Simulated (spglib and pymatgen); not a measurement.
## Ca2CuIrO6: one structure

Ca₂CuIrO₆: monoclinic, a = 5.4209 Å, b = 5.6342 Å, c = 9.4009 Å, α = 90.00°, β = 125.07°, γ = 90.00°.

Q: Give the spacings of the planes (110) and (131) and the angle between them.

A: d(110) = 3.486 Å, d(131) = 1.612 Å, angle between normals 24.4°; both lie in the zone [1 -1 2].

Q: Give the spacings of the planes (3 -1 2) and (-1 0 3) and the angle between them.

A: d(3 -1 2) = 1.148 Å, d(-1 0 3) = 3.134 Å, angle between normals 76.1°; both lie in the zone [-3 -11 -1].

Q: Compute d for (312) and (-2 3 3) and their interplanar angle.

A: d(312) = 1.148 Å, d(-2 3 3) = 1.513 Å, angle between normals 92.5°; both lie in the zone [-3 -13 11].

The structure is the DFT-relaxed one (GGA, GGA+U or r2SCAN) of Materials Project entry mp-1375998. By spglib and pymatgen, symprec 0.01 Å.
